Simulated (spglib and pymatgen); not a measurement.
```cif
data_GaNi6V
_chemical_formula_sum 'V1 Ga1 Ni6'
_space_group_name_H-M_alt 'P4/mmm'
_space_group_IT_number 123
_space_group_name_Hall '-P 4 2'
_cell_length_a 3.52340
_cell_length_b 3.52340
_cell_length_c 7.04186
_cell_angle_alpha 90.000
_cell_angle_beta 90.000
_cell_angle_gamma 90.000
loop_
_atom_site_label
_atom_site_type_symbol
_atom_site_symmetry_multiplicity
_atom_site_Wyckoff_symbol
_atom_site_fract_x
_atom_site_fract_y
_atom_site_fract_z
_atom_site_occupancy
V1 V 1 b 0.00000 0.00000 0.50000 1
Ga1 Ga 1 a 0.00000 0.00000 0.00000 1
Ni1 Ni 1 c 0.50000 0.50000 0.00000 1
Ni2 Ni 1 d 0.50000 0.50000 0.50000 1
Ni3 Ni 4 i 0.00000 0.50000 0.25683 1
```

Problem. What layers does a cut along (001) meet, and what is the surface unit cell?

Solution. Surface mesh 3.523 Å × 3.523 Å, angle 90.0°, area 12.41 Å². The stacking repeats (up to a lateral shift) every 7.042 Å. Layers (atoms within 0.1 Å grouped), per mesh:

```json
[
 {"layer": "1", "height (Å)": "0.00", "atoms": "Ga Ni", "gap to next (Å)": "1.81"},
 {"layer": "2", "height (Å)": "1.81", "atoms": "Ni2", "gap to next (Å)": "1.71"},
 {"layer": "3", "height (Å)": "3.52", "atoms": "Ni V", "gap to next (Å)": "1.71"},
 {"layer": "4", "height (Å)": "5.23", "atoms": "Ni2", "gap to next (Å)": "1.81"}
]
```

The structure is the DFT-relaxed one (GGA, GGA+U or r2SCAN) of Materials Project entry mp-1216351. By spglib and pymatgen, symprec 0.01 Å.
